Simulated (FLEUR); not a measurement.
A self-consistent single point of GaN (F-43m, 2 atoms in the cell) with FLEUR.

Level of theory: PBE, all-electron FLAPW (FLEUR), scalar-relativistic valence with spin-orbit coupling in second variation (FLEUR).

```
CELL_PARAMETERS angstrom
      0.00000     2.27806     2.27806
      2.27806     0.00000     2.27806
      2.27806     2.27806     0.00000
ATOMIC_POSITIONS crystal
  Ga 0.00000 0.00000 0.00000
  N  0.75000 0.75000 0.75000
```

Reference input (self-consistent single point, DFT, PBE, all-electron FLAPW (FLEUR), scalar-relativistic valence): Kmax = 4.8 1/bohr; GmaxXC = 19.2 1/bohr; xcFunctional = pbe; jspins = 1; l_soc = F; mode = hist; fermiSmearingEnergy = 0.0001 Htr; mesh (inpgen div1-3) = 6 6 6; inpgen gamma flag = true; Gmax = 19.2 1/bohr; numbands = 0; maxIterBroyd = 15. This run's input differs from it in these lines:

```diff
@@ -15,2 +15,3 @@
 &kpt div1=6 div2=6 div3=6 gamma=t /
+&soc 0.0 0.0 /
 &end /
@@ -28,5 +29,5 @@
       <magnetism jspins="1"/>
-      <soc l_soc="F" theta="0.0" phi="0.0" spav="F"/>
+      <soc l_soc="T" theta="0.0" phi="0.0" spav="F"/>
       <expertModes spex="0" secvar="F"/>
-      <geometryOptimization l_f="T" forcealpha="1.0" forcemix="BFGS" epsdisp="0.00001" epsforce="0.00001"/>
+      <geometryOptimization l_f="F" forcealpha="1.0" forcemix="BFGS" epsdisp="0.00001" epsforce="0.00001"/>
       <ldaU l_linMix="F" mixParam="0.05" spinf="1.0"/>
```

Output, abridged:

```
 Iteration:     1   Distance:      24.78056234 me/bohr^3
 Iteration:     2   Distance:      21.36335204 me/bohr^3
 Iteration:     3   Distance:       8.96502432 me/bohr^3
 Iteration:     4   Distance:       4.84948180 me/bohr^3
 Iteration:     5   Distance:       3.49448699 me/bohr^3
   [... 71 lines left out ...]
 Iteration:    77   Distance:       0.00009619 me/bohr^3
 Iteration:    78   Distance:       0.00003917 me/bohr^3
 Iteration:    79   Distance:       0.00005896 me/bohr^3
 Iteration:    80   Distance:       0.00009122 me/bohr^3
 Run finished successfully
 Stop message:
   all done

[file out, last iteration]
             iter=     80
[...]
          total density-effective poten   -3.1769016620E+03
          total charge density-energy d   -8.2620017318E+01
 Updated energy parameters for spin:           1
[...]
 fermi energy and band-weighting factors:
   [... 5 lines left out ...]

[...]
FERMIE:
   [... lines left out ...]
          first approx. to ef    (T=0)  :   0.256035 htr   (energy of the highest occ. eigenvalue)
FERHIS:  Fermi-Energy by histogram:
          bandgap                     :   0.054924 htr
          charge neutrality (T=0)     :   0.000000    (zero if the highest occ. eigenvalue is "entirely" occupied)
 Direct bandgap for spin            1 :    5.4923694935507306E-002  Htr
   [... lines left out ...]
 ---->    total energy=                    -1998.9098002644 htr
 ---->    (input%tkb*entropy) TS=              0.0000000000 htr
 ---->    free energy=                     -1998.9098002644 htr
      extrapolation for T->0
 ---->    total electron energy=           -1998.9098002644 htr
 ***** TOTAL FORCES ON ATOMS *****
 TOTAL FORCE FOR ATOM TYPE=  1  X=  0.000   Y=  0.000   Z=  0.000
                       FX_TOT= 0.000000 FY_TOT= 0.000000 FZ_TOT= 0.000000
 TOTAL FORCE FOR ATOM TYPE=  2  X= -2.152   Y= -2.152   Z= -2.152
                       FX_TOT= 0.000000 FY_TOT= 0.000000 FZ_TOT= 0.000000
No new postions, force convergence required= 0.00001; max force distance= 0.00000
---->    distance of charge densities for spin  1                 it=   80:     0.000091 me/bohr**3
GENERALIZED ANDERSON MIXING: alpha=   0.05000 History-length=9
     ******* it= 80  is completed********
```

The run ended unconverged after 80 iterations. 

The starting cell comes from a database of computed structures (which also holds hypothetical and non-ambient phases and stackings), without a prior relaxation at this level. Its lattice was rescaled by a random factor within 2.5 % of one. Values depend on the basis (sphere radii, cutoffs, local orbitals), which need not be converged.

Cost on one core of a shared machine: roughly 7 min.
